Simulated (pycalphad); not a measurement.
## Effect of Sn content in Al-Sn-Zn

Computed with pycalphad from the COST 507 light-alloy database (1999), at 1 atm. The data set is of 1999 and partly superseded. Amounts are mole fractions of atoms.

```tsv
alloy	liquidus (K)	first solid	solidus (K)	phases at 560 K
Al-2.155Sn-0.6172Zn (wt.%)	929	FCC_A1	501	FCC_A1 0.99, LIQUID 0.01
Al-4.199Sn-0.6073Zn (wt.%)	926	FCC_A1	501	FCC_A1 0.99, LIQUID 0.01
Al-8.134Sn-0.5882Zn (wt.%)	921	FCC_A1	501	FCC_A1 0.98, LIQUID 0.02
Al-11.83Sn-0.5703Zn (wt.%)	915	FCC_A1	500	FCC_A1 0.97, LIQUID 0.03
Al-15.31Sn-0.5535Zn (wt.%)	910	FCC_A1	500	FCC_A1 0.96, LIQUID 0.04
Al-21.68Sn-0.5226Zn (wt.%)	901	FCC_A1	500	FCC_A1 0.94, LIQUID 0.06
```

FCC_A1 is fcc.
